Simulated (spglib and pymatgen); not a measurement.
CaNiGeH in P4/nmm

```cif
data_H2Ca2Ge2Ni2
_chemical_formula_sum 'Ca2 Ni2 Ge2 H2'
_space_group_name_H-M_alt 'P4/nmm :1'
_space_group_IT_number 129
_space_group_name_Hall 'P 4ab 2ab -1ab'
_cell_length_a 4.01626
_cell_length_b 4.01626
_cell_length_c 7.80025
_cell_angle_alpha 90.000
_cell_angle_beta 90.000
_cell_angle_gamma 90.000
loop_
_space_group_symop_operation_xyz
  'x, y, z'
  '-y+1/2, x+1/2, z'
  '-x, -y, z'
  'y+1/2, -x+1/2, z'
  'x+1/2, -y+1/2, -z'
  '-y, -x, -z'
  '-x+1/2, y+1/2, -z'
  'y, x, -z'
  '-x+1/2, -y+1/2, -z'
  'y, -x, -z'
  'x+1/2, y+1/2, -z'
  '-y, x, -z'
  '-x, y, z'
  'y+1/2, x+1/2, z'
  'x, -y, z'
  '-y+1/2, -x+1/2, z'
loop_
_atom_site_label
_atom_site_type_symbol
_atom_site_symmetry_multiplicity
_atom_site_Wyckoff_symbol
_atom_site_fract_x
_atom_site_fract_y
_atom_site_fract_z
_atom_site_occupancy
Ca1 Ca 2 c 0.50000 0.00000 0.15143 1
Ni1 Ni 2 b 0.50000 0.50000 0.50000 1
Ge1 Ge 2 c 0.00000 0.50000 0.34299 1
H1 H 2 a 0.00000 0.00000 0.00000 1
```

Problem. Decompose the zone-centre vibrations into irreducible representations and say which are IR or Raman active.

Solution. Point group 4/mmm, 8 atoms in the primitive cell, 24 modes. Γ = 2A1g + 2B1g + 4Eg + 4A2u + 4Eu. Acoustic: A2u + Eu. IR active: 3A2u + 3Eu. Raman active: 2A1g + 2B1g + 4Eg. Silent: none. (Labels as in phonopy's character tables, standard setting.)

The structure is the DFT-relaxed one (GGA, GGA+U or r2SCAN) of Materials Project entry mp-1095188. Worked out with spglib and pymatgen to 0.01 Å.
